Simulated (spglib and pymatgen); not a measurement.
## TbVB$_{4}$ structure problem

This cell was written in a non-standard basis with a shifted origin.

```xyz
24
Lattice="-11.6691 4.8148 4.9311 -10.8063 7.0112 2.4113 4.9556 -10.7014 -2.9013" Properties=species:S:1:pos:R:3 pbc="T T T"
B    -12.8531     5.0521     4.2200
B    -15.0578     6.7744     4.9664
B      0.5114    -6.3166    -1.1136
B    -16.3521     7.8663     5.4750
B     -8.7194     1.1016     2.1920
B     -3.5488    -2.4736     0.8460
B     -0.7664    -5.1341    -0.5204
B     -6.5482    -1.0750     1.0381
B     -8.3971    -4.2336     2.3816
B     -4.8431    -1.3817     1.3546
B    -10.7957     2.9271     3.0722
B     -2.5098    -4.9893    -0.9911
B     -7.0478     0.3406     2.1009
B     -9.1052     2.4656     3.2488
B    -11.1815     4.2911     4.1290
B     -3.7877    -3.8068    -0.3979
Tb   -13.1384     2.3249     4.1100
Tb    -6.7624     3.0678     2.2110
Tb    -8.9727    -1.5513     2.1577
Tb    -5.9726    -3.7574     1.2620
V    -10.5326     0.7049     3.5902
V     -5.2298     0.8034     0.7620
V     -9.3683     4.6878     2.7308
V     -3.0021    -0.2256     0.6278
```

Q: What is the symmetry of this crystal? Give space group, standard cell and sites.

A: Orthorhombic, point group mmm, Pearson symbol oP24; the primitive cell holds 24 atoms. Sites, in one of the equivalent choices of origin:

Space group Pbam (No. 55); a = 6.014 Å, b = 11.644 Å, c = 3.452 Å, α = β = γ = 90.00°

```tsv
atom	site	symmetry	x	y	z
Tb	4g	..m	0.1240	0.1515	0.0000
V	4g	..m	0.1268	0.4172	0.0000
B	4h	..m	0.4767	0.1916	0.5000
B	4h	..m	0.2852	0.3147	0.5000
B	4h	..m	0.3632	0.4675	0.5000
B	4h	..m	0.3856	0.0472	0.5000
```

The structure is the DFT-relaxed one (GGA, GGA+U or r2SCAN) of Materials Project entry mp-867309. (spglib and pymatgen; tolerance 0.01 Å.)
